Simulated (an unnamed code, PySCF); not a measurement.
Process, species as SMILES: [CH3][Ge]([CH3])([CH3])[F] [fluoro(trimethyl)germane] → [CH2][Ge]([CH3])([CH3])[F] + H atom (the C-H bond at the site shown breaks; other sites are not compared here)
Structures are relaxed separately at B3LYP-D3(BJ)/def2-TZVP in the unnamed code, one conformer each, not searched for the lowest. Frequencies are from the unnamed code or PySCF.
Geometry of the first species:
SMILES: [CH3][Ge]([CH3])([CH3])[F]
```xyz
14

C      1.6029    -0.9233    -0.6459
Ge    -0.0031    -0.0035    -0.0178
C     -1.6031    -1.1255    -0.0492
C     -0.2671     1.7487    -0.8424
F      0.2947     0.3310     1.6956
H      1.5091    -1.1718    -1.7041
H      1.7514    -1.8439    -0.0822
H      2.4759    -0.2851    -0.5124
H     -2.4408    -0.5952     0.4027
H     -1.4266    -2.0444     0.5093
H     -1.8653    -1.3846    -1.0761
H     -1.1165     2.2540    -0.3836
H     -0.4591     1.6407    -1.9110
H      0.6223     2.3636    -0.7072
```

Quantity: bond dissociation energy (enthalpy at 298 K, with B3LYP-D3(BJ) rigid-rotor harmonic-oscillator terms), in eV. Correlated levels leave the core frozen unless marked. UHF or UKS for open shells. No spin-orbit coupling. Frozen are the shells of the preceding noble gas and the d and f shells that filled before the atom's block. Non-relativistic. Basis-set limits of correlation are two-point, X^-3; Hartree-Fock from the larger set.

| level | program | bond dissociation energy (eV) |
|---|---|---|
| revPBE/def2-TZVPD | unnamed code | 4.23 |
| r2SCAN-D4/def2-TZVPD | unnamed code + dftd4 | ___ |
| PBE0/def2-TZVP | unnamed code | 4.31 |
| BHLYP/def2-TZVPD | unnamed code | ___ |
| B2PLYP-D4/def2-TZVPD | unnamed code + dftd4 | ___ |
| SCS-MP2/6-31G* | unnamed code | 4.10 |
| SCS-MP2/cc-pVQZ | unnamed code | 4.50 |
| CCSD(T)/CBS(cc-pVTZ,cc-pVQZ) | unnamed code | 4.47 |

Task: Complete the blanks.

Result: 
- r2SCAN-D4/def2-TZVPD, bond dissociation energy (eV): 4.26
- BHLYP/def2-TZVPD, bond dissociation energy (eV): 4.29
- B2PLYP-D4/def2-TZVPD, bond dissociation energy (eV): 4.37
